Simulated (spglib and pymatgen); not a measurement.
## K4HgAs2 structure problem

The cell below is in an arbitrary setting: basis, origin, orientation and order of atoms are not standard.

```
K4HgAs2
1.0
    2.88157     1.66368     9.28816
    0.00000    -3.32736   -18.57631
    0.00000     3.32736    -9.28816
As Hg K
2 1 4
Direct
  0.93987   0.06722   0.78109
  0.93987   0.88835   0.60223
  0.93987   0.97778   0.69166
  0.93987   0.36647   0.08034
  0.93987   0.77005   0.48393
  0.93987   0.58910   0.30298
  0.93987   0.18551   0.89939
```

Problem. Determine the space group and list the independent atoms.

Solution. Trigonal, point group -3m, Pearson symbol hR7; the primitive cell holds 7 atoms. Sites, in one of the equivalent choices of origin:

Space group R-3m, hexagonal axes (No. 166); a = 5.7631 Å, b = 5.7631 Å, c = 27.8645 Å, α = 90.00°, β = 90.00°, γ = 120.00°

```
atom  site  symmetry       x       y       z
----  ----  --------  ------  ------  ------
K       6c        3m  0.0000  0.0000  0.2077
K       6c        3m  0.0000  0.0000  0.3887
Hg      3a       -3m  0.0000  0.0000  0.0000
As      6c        3m  0.0000  0.0000  0.0894
```

The structure is the DFT-relaxed one (GGA, GGA+U or r2SCAN) of Materials Project entry mp-29484. Worked out with spglib and pymatgen to 0.01 Å.
